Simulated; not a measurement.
# Band edges and screening of 1T-VX₂ layers

How do lattice constant, gap, band edges against the vacuum and out-of-plane screening change with the anion?

**Method.** Plane waves with PAW datasets (the program's set soft_2), PBE with D3(BJ) or D4 dispersion as listed, spin-polarised where a moment is listed. Cell and atoms are relaxed, then single points with 18 Å of vacuum and a dipole correction give the bands along the symmetry path and the vacuum levels; the slope of the dipole p over the fields up to 0.1 V/Å along the normal (atoms held, so electronic screening alone; stronger fields, where run, are left out of the fit) is quoted as p/(ε₀AE), the thickness of a perfect conductor with the same dipole.

Results:

| layer | upper / lower face | dispersion | moment (μB a cell) | a (Å) | gap (eV) | ionisation energy (eV) | affinity (eV) | work function (eV) | vacuum step (eV) | outer atoms apart (Å) | equivalent conductor (Å) |
| --- | --- | --- | --- | --- | --- | --- | --- | --- | --- | --- | --- |
| 1T-VO2 | O / O | D3 | 1.0 | 2.87 | none | - | - | 6.54 | 0.00 | 2.01 | 3.09 |
| 1T-VS2 | S / S | D3 | 0.4 | 3.14 | none | - | - | 5.44 | 0.00 | 2.95 | 5.00 |
| 1T-VSSe | S / Se | D3 | 0.6 | 3.22 | none | - | - | 5.45 | +0.55 | 3.06 | 5.22 |
| 1T-VSe2 | Se / Se | D3 | 0.5 | 3.29 | none | - | - | 4.93 | 0.00 | 3.18 | 5.47 |
| 1T-VSeTe | Se / Te | D3 | 0.9 | 3.43 | none | - | - | 4.96 | +0.57 | 3.32 | 5.81 |
| 1T-VClI | Cl / I | D3 | 3.0 | 3.83 | 1.18 | 4.76 | 3.58 | - | +0.57 | 2.93 | 4.63 |
| 1T-VBrI | Br / I | D3 | 3.0 | 3.92 | 1.23 | 4.66 | 3.43 | - | +0.37 | 3.04 | 4.89 |

What this shows: The rows are sorted by lattice constant, from 2.87 Å (1T-VO2) to 3.92 Å (1T-VBrI). 2 of the 7 layers have a gap over 0.05 eV, from 1.18 eV (1T-VClI) to 1.23 eV (1T-VBrI). The equivalent conductor thickness less the distance between the outer atoms runs from +1.1 to +2.5 Å. Ionisation energies on the upper face run from 4.66 eV (1T-VBrI) to 4.76 eV (1T-VClI). The work functions of the gapless layers run from 4.93 eV (1T-VSe2) to 6.54 eV (1T-VO2). Layers without a mirror or inversion between their faces carry a dipole and a step between the vacuum levels, largest in 1T-VClI, 0.57 eV. 1T-VO2, 1T-VS2, 1T-VSSe, 1T-VSe2, 1T-VSeTe, 1T-VClI and 1T-VBrI keep a moment.

Caveats: PBE gaps usually lie under quasiparticle gaps, and spin-orbit coupling and excitons are left out. The layers are built from prototypes, and no phonons were run to test their stability; OH-capped layers and open-shell layers run without spin are not listed. In the rows with elements from Sb on, spin-orbit coupling can change gaps by tenths of an eV. Edges and work functions are for the upper face; the vacuum step is the upper vacuum level less the lower. Spin-polarised layers come from one ferromagnetic start in the smallest cell, without a Hubbard term, so a missing gap can be the functional's fault. The table is a selection: not every member that was run is listed.

Measured cost of this study's runs, whether or not they are used above (PBE-D3(BJ), spin-polarised, 3 atoms, cutoff 420 eV), on shared hosts:

| run | formula | k-mesh | hardware | runs | wall time |
| --- | --- | --- | --- | --- | --- |
| cell relaxation | VO2 | 12×12×1 | 2 threads of Arm Neoverse V2 | 1 | 44 s |
| SCF, bands and DOS | VO2 | 18×18×1 | 2 threads of Arm Neoverse V2 | 1 | 18 s |
| SCF and bands | VO2 | 18×18×1 | 2 threads of Arm Neoverse V2 | 2 | 16 to 17 s each |
| cell relaxation | VS2; VIBr | 12×12×1 | 2 threads of Intel Xeon Platinum 8488C (Sapphire Rapids) | 2 | 37 s to 3.4 min each |
| SCF, bands and DOS | VS2; VIBr | 12×12×1 to 18×18×1 | 2 threads of Intel Xeon Platinum 8488C (Sapphire Rapids) | 2 | 15 to 21 s each |
| SCF and bands | VS2; VIBr | 12×12×1 to 18×18×1 | 2 threads of Intel Xeon Platinum 8488C (Sapphire Rapids) | 4 | 15 to 21 s each |
| cell relaxation | VSeS; VSe2 | 12×12×1 | 2 threads of Intel Xeon 6975P-C (Granite Rapids) | 2 | 54 to 65 s each |
| SCF, bands and DOS | VSeS; VSe2 | 18×18×1 | 2 threads of Intel Xeon 6975P-C (Granite Rapids) | 2 | 17 to 19 s each |
| SCF and bands | VSeS; VSe2 | 18×18×1 | 2 threads of Intel Xeon 6975P-C (Granite Rapids) | 4 | 16 to 18 s each |
| cell relaxation | VTeSe | 12×12×1 | 2 threads of Arm Neoverse V1 | 1 | 2.8 min |
| SCF, bands and DOS | VTeSe | 18×18×1 | 2 threads of Arm Neoverse V1 | 1 | 45 s |
| SCF and bands | VTeSe | 18×18×1 | 2 threads of Arm Neoverse V1 | 2 | 45 to 46 s each |
| cell relaxation | VICl | 12×12×1 | 2 threads of Intel Xeon Platinum 8559C (Emerald Rapids) | 1 | 94 s |
| SCF, bands and DOS | VICl | 12×12×1 | 2 threads of Intel Xeon Platinum 8559C (Emerald Rapids) | 1 | 16 s |
| SCF and bands | VICl | 12×12×1 | 2 threads of Intel Xeon Platinum 8559C (Emerald Rapids) | 2 | 16 to 17 s each |
